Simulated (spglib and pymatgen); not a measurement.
# MnZn(CrS2)4: one structure

MnZn(CrS₂)₄: cubic, a = 10.0902 Å, b = 10.0902 Å, c = 10.0902 Å, α = 90.00°, β = 90.00°, γ = 90.00°.

Q: Compute d for (3 -2 1) and (3 -2 2) and their interplanar angle.

A: d(3 -2 1) = 2.697 Å, d(3 -2 2) = 2.447 Å, angle between normals 13.5°; both lie in the zone [-2 -3 0].

Q: Give the spacings of the planes (221) and (3 -1 0) and the angle between them.

A: d(221) = 3.363 Å, d(3 -1 0) = 3.191 Å, angle between normals 65.1°; both lie in the zone [1 3 -8].

Q: Compute d for (3 3 -2) and (1 -1 0) and their interplanar angle.

A: d(3 3 -2) = 2.151 Å, d(1 -1 0) = 7.135 Å, angle between normals 90.0°; both lie in the zone [-1 -1 -3].

The structure is the DFT-relaxed one (GGA, GGA+U or r2SCAN) of Materials Project entry mp-1221557. Analysis: spglib and pymatgen, 0.01 Å.
